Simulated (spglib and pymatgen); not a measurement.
This cell was written in a non-standard basis with a shifted origin.

```
YAu
1.0
    3.74598     0.00000     0.00000
    3.74598     0.00000     4.64123
   -1.87299    -5.47202     4.64123
Au Y
2 2
Direct
  0.97354   0.19094   0.88225
  0.95082   0.03942   0.53377
  0.79683   0.64208   0.43111
  0.12753   0.58828   0.98491
```

### Question
Find the space group, the conventional cell and the occupied Wyckoff positions.

### Answer
Orthorhombic, point group mmm, Pearson symbol oS8; the primitive cell holds 4 atoms. Sites, in one of the equivalent choices of origin:

Space group Cmcm (No. 63); a = 3.7460 Å, b = 10.9440 Å, c = 4.6412 Å, α = β = γ = 90.00°

```csv
atom,site,symmetry,x,y,z
Y,4c,m2m,0.0000,0.1384,0.7500
Au,4c,m2m,0.0000,0.5871,0.2500
```

Structure: Materials Project mp-1066254, relaxed with DFT. (spglib and pymatgen; tolerance 0.01 Å.)
